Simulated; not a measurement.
Space group R-3m, hexagonal axes (No. 166); a = 3.262 Å, b = 3.262 Å, c = 14.087 Å, α = 90.00°, β = 90.00°, γ = 120.00°

```tsv
atom	site	symmetry	x	y	z
Hf	3a	-3m	0.0000	0.0000	0.0000
O	6c	3m	0.0000	0.0000	0.2650
```

The cell is strained by +3 % along [111]; perpendicular directions and fractional coordinates are kept.

Q: Give the symmetry of the changed crystal and its independent sites.

A: Triclinic, point group -1 (order 2, from 12), Pearson symbol aP3. Geometry alone; nothing is said of energy. Sites in one of the equivalent settings:

Space group P-1 (No. 2); a = b = 3.2632 Å, c = 5.1645 Å, α = 89.68°, β = 71.94°, γ = 60.08°

```csv
atom,site,symmetry,x,y,z
Hf,1a,-1,0.0000,0.0000,0.0000
O,2i,1,0.5301,0.7350,0.2049
```

Relaxed structure: PBE, not spin-polarised, no dispersion term. The cell is a decorated prototype, which may or may not be a known phase. Analysis: spglib and pymatgen, 0.01 Å.
